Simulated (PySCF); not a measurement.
Gas-phase reaction: BF(OH)₂ + 3 BF₃.H₂O + BH ⇌ 5 BF₂OH + 4 H

Energies from PySCF, thermal terms from the rigid-rotor harmonic-oscillator model, ideal gas at 1 bar. † marks an energy on the PBE0/def2-TZVP geometry and frequencies; other levels use their own. MP2 and CCSD(T) freeze the core. 6-31G* has spherical d functions here. Open shells (unrestricted): H (multiplicity 2); the rest are closed-shell singlets. B3LYP is the form with VWN-RPA correlation. Adducts (BF₃.H₂O) have no counterpoise correction, and HF, PBE, BLYP, B3LYP and PBE0 lack dispersion. BF(OH)₂, BF₃.H₂O, BF₂OH: computed as isolated molecules; such fragments, hydroxides, amides, oligomers or adducts are transient or little studied in the gas. MP2 isn't extrapolated to the basis-set limit. CCSD(T) isn't extrapolated to the basis-set limit.

| level | ΔH°(298 K), kJ |
|---|---|
| B3LYP/6-31G* | 163 |
| B3LYP/def2-TZVP† | 175 |
| CCSD(T)/def2-TZVPP† | 237 |
| HF/def2-TZVP† | … |
| M06-2X/def2-TZVP† | 194 |
| MP2/def2-SVP† | 111 |
| PBE/def2-SVP | 151 |
| PBE/def2-TZVP† | 142 |
| PBE0/def2-SVP† | … |
| PBE0/def2-TZVP | … |
| ωB97X-V/def2-TZVP† | … |

Problem. What belongs in the gaps?

Solution. 
- HF/def2-TZVP†, ΔH°(298 K), kJ: -31
- PBE0/def2-SVP†, ΔH°(298 K), kJ: 162
- PBE0/def2-TZVP, ΔH°(298 K), kJ: 152
- ωB97X-V/def2-TZVP†, ΔH°(298 K), kJ: 197
